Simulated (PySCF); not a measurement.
Gas-phase reaction: 2 AlH + 5 H2 + N2 = 2 AlH3.NH3

Method: PySCF energies plus ideal-gas RRHO corrections (1 bar). † marks an energy on the PBE0/def2-TZVP geometry and frequencies; other levels use their own. 6-31G* has spherical d functions here. All species are closed-shell singlets. Adducts (AlH3.NH3) have no counterpoise correction, and HF, PBE, BLYP, B3LYP and PBE0 lack dispersion. AlH3.NH3: computed as isolated molecules; such fragments, hydroxides, amides, oligomers or adducts are transient or little studied in the gas.

HF/6-31G* gives ΔH°(298 K) = -518 kJ.

Problem. What do PBE0/def2-TZVP, ωB97M-V/def2-TZVP†, BLYP/def2-TZVP† give?

Solution. PBE0/def2-TZVP: -616 kJ; ωB97M-V/def2-TZVP†: -569 kJ; BLYP/def2-TZVP†: -458 kJ. For scale, ΔH°(298 K) is -518 kJ at this level, -569 kJ at ωB97M-V/def2-TZVP†, and runs from -1122 to -458 kJ over the 20 levels computed († marks an energy on the PBE0/def2-TZVP geometry).
